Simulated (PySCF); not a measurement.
Gas-phase reaction: 2 InF + H2 = 2 InH + 2 F

Method: PySCF energies plus ideal-gas RRHO corrections (1 bar). † marks an energy on the PBE0/def2-TZVP geometry and frequencies; other levels use their own. CCSD(T) freezes the core. Open shells (unrestricted): F (multiplicity 2, electronic degeneracy 6); the rest are closed-shell singlets. Spin-orbit splitting is ignored; it lowers the true energy and changes the entropy of F. B3LYP is the form with VWN-RPA correlation. In: scalar-relativistic def2 core potential, no spin-orbit coupling. InH: computed as isolated molecules; such fragments, hydroxides, amides, oligomers or adducts are transient or little studied in the gas. CCSD(T) isn't extrapolated to the basis-set limit; its ΔH°(298 K) is 896.9 kJ in def2-SVP and 957.5 kJ in def2-TZVPP. The harmonic model lacks anharmonicity and excited electronic states, which grow with temperature; levels with a mode under 35 cm⁻¹ are left out.

```tsv
level	ΔE electronic, kJ	ΔH°(298 K), kJ	ΔS°(298 K), J/K	ΔG°(1200 K), kJ
B3LYP/def2-TZVP†	994	981	133	818
BLYP/def2-TZVP†	1033	1020	133	858
CCSD(T)/def2-SVP†	909	897	133	734
HF/def2-TZVP†	699	686	133	524
M06-2X/def2-TZVP†	1012	999	133	837
PBE/def2-SVP	1016	1003	133	840
PBE/def2-TZVP†	1041	1029	133	866
PBE0/def2-TZVP	974	962	133	799
ωB97X-V/def2-TZVP†	995	983	133	820
```
ΔH° is lowest at HF/def2-TZVP† and highest at PBE/def2-TZVP†. No reference value is set beside these.
